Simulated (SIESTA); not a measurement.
Input and output of a self-consistent single point for a (001) slab of Cd (cut from a parent of space group no. 194; 4 atoms in the cell) (SIESTA).

Computed with GGA PBE, numerical atomic orbitals DZP, PseudoDojo PBE standard norm-conserving potentials (rewritten from UPF to PSML) (SIESTA).

```xyz
4
Lattice="2.9711 0.0000 0.0000 -1.4855 2.5730 0.0000 0.0000 0.0000 22.4047" Properties=species:S:1:pos:R:3 pbc="T T T"
Cd     1.4855     0.8577     9.8016
Cd     0.0000     1.7153     7.0000
Cd     1.4855     0.8577    15.4047
Cd     0.0000     1.7153    12.6031
```

Reference input (self-consistent single point, DFT, GGA PBE, numerical atomic orbitals DZP, PseudoDojo PBE standard norm-conserving potentials (rewritten from UPF to PSML)): XC.functional = GGA; XC.authors = PBE; potentials = PseudoDojo PBE standard; PAO.BasisSize = DZP; PAO.EnergyShift = 0.01 Ry; MeshCutoff = 400 Ry; kgrid.MonkhorstPack = 8 8 1; OccupationFunction = MP; OccupationMPOrder = 0; ElectronicTemperature = 100 meV; MaxSCFIterations = 150; SCF.Mixer.Method = Pulay. This run's input differs from it in these lines:

```diff
@@ -29,4 +29,4 @@
 %block kgrid.MonkhorstPack
-    8   0   0  0.0
-    0   8   0  0.0
+   13   0   0  0.0
+    0  13   0  0.0
     0   0   1  0.0
```

Output (repeated stretches shortened):

```
        iscf     Eharris(eV)        E_KS(eV)     FreeEng(eV)     dDmax    Ef(eV) dHmax(eV)
   scf:    1   -19049.613285   -19070.289889   -19070.294157  0.565953 -1.094153 14.233745
   scf:    2   -19078.742733   -19075.906665   -19075.910968  0.268527 -2.071579  5.188924
   scf:    3   -19075.471900   -19076.742430   -19076.751000  0.220737 -1.939239  7.613072
   scf:    4   -19077.875726   -19077.648447   -19077.652948  0.098529 -2.328645  0.347064
   scf:    5   -19077.657298   -19077.654519   -19077.659049  0.014069 -2.372067  0.147666
   [... 4 lines left out ...]
   scf:   10   -19077.655066   -19077.655066   -19077.659628  0.000024 -2.461725  0.002117
   scf:   11   -19077.655065   -19077.655066   -19077.659628  0.000048 -2.461581  0.001612
   scf:   12   -19077.655066   -19077.655066   -19077.659628  0.000025 -2.461605  0.000013
   scf:   13   -19077.655066   -19077.655066   -19077.659628  0.000000 -2.461604  0.000007
SCF Convergence by DM+H criterion
max |DM_out - DM_in|         :     0.0000002163
max |H_out - H_in|      (eV) :     0.0000072011
SCF cycle converged after 13 iterations

Using DM_out to compute the final energy and forces

siesta: E_KS(eV) =           -19077.6551

siesta: E_KS - E_eggbox =    -19077.6551

siesta: Atomic forces (eV/Ang):
     1    0.000012   -0.000006    0.101001
     2   -0.000004    0.000002    0.395883
     3    0.000004   -0.000002   -0.395883
     4   -0.000012    0.000006   -0.101001
   Tot    0.000000   -0.000000    0.000000
   Max    0.395883
   Res    0.166795    sqrt( Sum f_i^2 / 3N )
   Max    0.395883    constrained

Stress tensor Voigt[x,y,z,yz,xz,xy] (kbar):       22.22       22.26       33.81        0.00       -0.00        0.04
(Free)E + p*V (eV/cell)   -19080.4494
   [... lines left out ...]
siesta: FreeEng =    -19077.659628
   [... lines left out ...]

siesta: Cell volume =        171.274585 Ang**3

siesta: Pressure (static):
siesta:                Solid            Molecule  Units
siesta:          -0.00017740         -0.00010088  Ry/Bohr**3
siesta:          -0.01628825         -0.00926209  eV/Ang**3
siesta:         -26.09665759        -14.83950952  kBar

siesta: Electric dipole (a.u.)  =   -0.000000   -0.000000   -0.000000
siesta: Electric dipole (Debye) =   -0.000000   -0.000000   -0.000000
```

The run converged in 13 iterations. Against the reference run the free energy goes down by 29.5 meV/atom and the largest force goes from 0.381 to 0.396 eV/Å.

The starting cell has typed, rounded lattice constants, without a prior relaxation at this level. The slab is cut from that crystal, and its faces are unrelaxed. Its lattice was rescaled by up to half a per cent. Values carry the incompleteness of an atom-centred basis.
